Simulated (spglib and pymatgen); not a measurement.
Space group Pmmn, origin choice 1 (No. 59); a = 3.540 Å, b = 4.755 Å, c = 8.394 Å, α = β = γ = 90.00°

| atom | site | symmetry | x | y | z |
|---|---|---|---|---|---|
| Cr | 2b | mm2 | 0.0000 | 0.5000 | 0.1213 |
| S | 2a | mm2 | 0.0000 | 0.0000 | 0.0705 |
| Br | 2a | mm2 | 0.0000 | 0.0000 | 0.6660 |

Q: Do the factor-group analysis of the Γ-point phonons.

A: Point group mmm, 6 atoms in the primitive cell, 18 modes. Γ = 3Ag + 3B2g + 3B3g + 3B1u + 3B2u + 3B3u. Acoustic: B1u + B2u + B3u. IR active: 2B1u + 2B2u + 2B3u. Raman active: 3Ag + 3B2g + 3B3g. Silent: none. (Labels as in phonopy's character tables, standard setting.)

Structure: Materials Project mp-22998, relaxed with DFT. Analysis: spglib and pymatgen, 0.01 Å.
